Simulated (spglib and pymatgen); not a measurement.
Space group Cm (No. 8); a = 15.791 Å, b = 4.146 Å, c = 9.659 Å, α = γ = 90.00°, β = 123.24°

```csv
atom,site,symmetry,x,y,z
Sb,2a,m,0.1575,0.0000,0.4854
Sb,2a,m,0.1593,0.0000,0.8545
Sb,2a,m,0.3412,0.5000,0.1431
Te,2a,m,0.3376,0.5000,0.5076
Cl,2a,m,0.4967,0.0000,0.5001
O,2a,m,0.2085,0.5000,0.4904
O,2a,m,0.3008,0.0000,0.5154
O,2a,m,0.2941,0.0000,0.0795
O,2a,m,0.2068,0.5000,0.9234
O,2a,m,0.2736,0.5000,0.2747
O,2a,m,0.2240,0.0000,0.7259
```

Task: Compute the powder pattern for Cu Kα radiation (λ = 1.54184 Å).

Result: Simulated powder pattern, Cu Kα, λ = 1.54184 Å (kinematic, ideal powder, no thermal factors, no anomalous dispersion; the 30 strongest lines at most, above 1 %, up to 2θ = 90°):

```csv
2θ (°),d (Å),I/Imax (%),hkl
10.95,8.079,46,(001)
11.78,7.516,52,(-2 0 1)
13.41,6.603,99,(200)
18.42,4.816,69,(-2 0 2)
21.55,4.124,17,(201)
22.01,4.039,27,(002)
22.48,3.956,38,(110)
22.84,3.894,13,(-4 0 1)
23.36,3.808,25,(-1 1 1)
26.67,3.343,14,(111)
27.01,3.302,13,(400)
29.12,3.067,20,(-4 0 3)
29.55,3.023,24,(-3 1 2)
29.60,3.018,100,(310)
33.27,2.693,41,(003)
34.07,2.632,12,(-6 0 2)
34.23,2.619,15,(112)
35.36,2.538,45,(-3 1 3)
35.84,2.505,29,(-6 0 3)
35.93,2.500,14,(-5 1 2)+(-6 0 1)
41.00,2.201,21,(600)
43.66,2.073,36,(020)+(113)
46.41,1.957,18,(-7 1 3)
47.76,1.904,11,(-2 2 2)
53.34,1.718,14,(-4 2 3)+(-8 0 5)
53.44,1.715,21,(313)
55.98,1.643,18,(023)
56.99,1.616,18,(-9 1 3)+(005)
57.72,1.597,14,(-6 2 3)
61.44,1.509,13,(620)
```

Coordinates from mp-1219504 of the Materials Project (computed, not measured). Worked out with spglib and pymatgen to 0.01 Å.
